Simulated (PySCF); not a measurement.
A structure optimised at B3LYP-D3(BJ)/def2-SVP, used in a PySCF frequency run:

```
C
F 1 1.3291
F 1 1.3291 2 108.16
Cl 1 1.7791 2 109.30 3 -118.92
Cl 1 1.7791 2 109.30 3 118.92
```
Charge 0, spin multiplicity 1.

Problem. Write its SMILES, formula and point group.

Solution. FC(F)(Cl)Cl, CCl2F2, C2v

Problem. What are its rotational constants (standard atomic weights)?

Solution. 4.0704, 2.5630, 2.1662 GHz
